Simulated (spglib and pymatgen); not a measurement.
Cs2RbSbCl6: one structure

```cif
data_Cl24Cs8Rb4Sb4
_chemical_formula_sum 'Cs8 Rb4 Sb4 Cl24'
_space_group_name_H-M_alt 'Fm-3m'
_space_group_IT_number 225
_space_group_name_Hall '-F 4 2 3'
_cell_length_a 11.59850
_cell_length_b 11.59850
_cell_length_c 11.59850
_cell_angle_alpha 90.000
_cell_angle_beta 90.000
_cell_angle_gamma 90.000
loop_
_atom_site_label
_atom_site_type_symbol
_atom_site_symmetry_multiplicity
_atom_site_Wyckoff_symbol
_atom_site_fract_x
_atom_site_fract_y
_atom_site_fract_z
_atom_site_occupancy
Cs1 Cs 8 c 0.25000 0.25000 0.25000 1
Rb1 Rb 4 b 0.50000 0.50000 0.50000 1
Sb1 Sb 4 a 0.00000 0.00000 0.00000 1
Cl1 Cl 24 e 0.00000 0.00000 0.22980 1
```

Task: Treat the ions as point charges Cs +1, Rb +1, Sb +3, Cl -1: what are the Madelung potentials and the lattice sum per formula unit?

Result: Ewald energy -69.74 eV per Cs2RbSbCl6 (-6729 kJ/mol). Potentials: Cs (8c) -6.66 V, Rb (4b) -9.35 V, Sb (4a) -21.80 V, Cl (24e) 8.57 V (zero of potential: the cell average). This is the point-charge term alone, without repulsion, polarisation or covalency.

Structure: Materials Project mp-1112122, relaxed with DFT. By spglib and pymatgen, symprec 0.01 Å.
